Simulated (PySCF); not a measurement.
Gas-phase reaction: 4 H3SiSiCl3 ⇌ 4 SiCl2 + SiCl4 + 3 SiH4

Computed with PySCF (xtb for GFN2) and rigid-rotor harmonic-oscillator thermochemistry at 1 bar. † marks an energy on the PBE0/def2-TZVP geometry and frequencies; other levels use their own. All species are closed-shell singlets. H3SiSiCl3: computed as isolated molecules; such fragments, hydroxides, amides, oligomers or adducts are transient or little studied in the gas. The harmonic model lacks anharmonicity and excited electronic states, which grow with temperature; levels with a mode under 35 cm⁻¹ are left out. Internal rotation in H3SiSiCl3 is treated as a harmonic vibration of one conformer, which makes the entropy rough.

```
level              ΔE electronic, kJ  ΔH°(298 K), kJ  ΔS°(298 K), J/K  ΔG°(2500 K), kJ
-----------------  -----------------  --------------  ---------------  ---------------
BLYP/def2-TZVP†                  412             389              567             -838
GFN2-xTB                         413             392              511             -690
HF/def2-TZVP†                    532             508              567             -718
PBE/def2-SVP                     562             538              567             -688
r2SCAN/def2-TZVP†                644             620              567             -607
```
ΔH° is lowest at BLYP/def2-TZVP† and highest at r2SCAN/def2-TZVP†. No reference value is set beside these.
